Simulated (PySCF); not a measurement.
A structure optimised at PBE-D3(BJ)/def2-SVP, used in a PySCF frequency run:

```
Sn
H 1 1.7299
N 1 2.0843 2 105.43
H 3 1.0300 1 111.21 2 56.51
H 3 1.0302 4 105.76 1 -120.53
N 1 2.0850 2 105.44 3 126.08
H 6 1.0301 1 111.17 2 -59.03
H 6 1.0303 7 105.69 1 120.48
C 1 2.1595 2 115.63 3 -117.12
H 9 1.1062 1 109.37 2 -93.07
H 9 1.1064 10 109.43 1 -120.05
H 9 1.1067 10 109.68 11 -119.39
```
Charge 0, spin multiplicity 1.

Problem. Write its SMILES and formula.

Solution. [CH3][SnH]([NH2])[NH2], CH8N2Sn

Problem. What are its rotational constants (standard atomic weights)?

Solution. 4.2120, 3.8958, 2.5140 GHz
